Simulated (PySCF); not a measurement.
Gas-phase reaction: C2F4 + CH3F + C2H2 (acetylene) → 5 CHF

Energies from PySCF, thermal terms from the rigid-rotor harmonic-oscillator model, ideal gas at 1 bar. † marks an energy on the PBE0/def2-TZVP geometry and frequencies; other levels use their own. MP2 freezes the core. 6-31G* has spherical d functions here. All species are closed-shell singlets. B3LYP is the form with VWN-RPA correlation. CHF: computed as isolated molecules; such fragments, hydroxides, amides, oligomers or adducts are transient or little studied in the gas. MP2 isn't extrapolated to the basis-set limit; its ΔH°(298 K) is 1522.7 kJ in def2-SVP and 1510.7 kJ in def2-TZVPP. The harmonic model lacks anharmonicity and excited electronic states, which grow with temperature; levels with a mode under 35 cm⁻¹ are left out.

ΔH° and ΔS° at 298 K: B3LYP/6-31G* 1424 kJ, 392 J/K; BLYP/def2-TZVP† 1371 kJ, 395 J/K; MP2/def2-SVP† 1523 kJ, 395 J/K; PBE0/def2-QZVP† 1487 kJ, 395 J/K.

Problem. With the heat capacities included, give log10 K (1 bar) at 500, 1000, 1400, 1800, 2000 K from B3LYP/6-31G*, BLYP/def2-TZVP†, MP2/def2-SVP†, PBE0/def2-QZVP†.

Solution. 
```json
[
 {"T (K)": "500", "B3LYP/6-31G*": "-128.3", "BLYP/def2-TZVP†": "-122.5", "MP2/def2-SVP†": "-138.4", "PBE0/def2-QZVP†": "-134.7"},
 {"T (K)": "1000", "B3LYP/6-31G*": "-54.1", "BLYP/def2-TZVP†": "-51.1", "MP2/def2-SVP†": "-59.0", "PBE0/def2-QZVP†": "-57.2"},
 {"T (K)": "1400", "B3LYP/6-31G*": "-33.0", "BLYP/def2-TZVP†": "-30.8", "MP2/def2-SVP†": "-36.5", "PBE0/def2-QZVP†": "-35.2"},
 {"T (K)": "1800", "B3LYP/6-31G*": "-21.4", "BLYP/def2-TZVP†": "-19.7", "MP2/def2-SVP†": "-24.1", "PBE0/def2-QZVP†": "-23.1"},
 {"T (K)": "2000", "B3LYP/6-31G*": "-17.4", "BLYP/def2-TZVP†": "-15.8", "MP2/def2-SVP†": "-19.8", "PBE0/def2-QZVP†": "-18.8"}
]
```
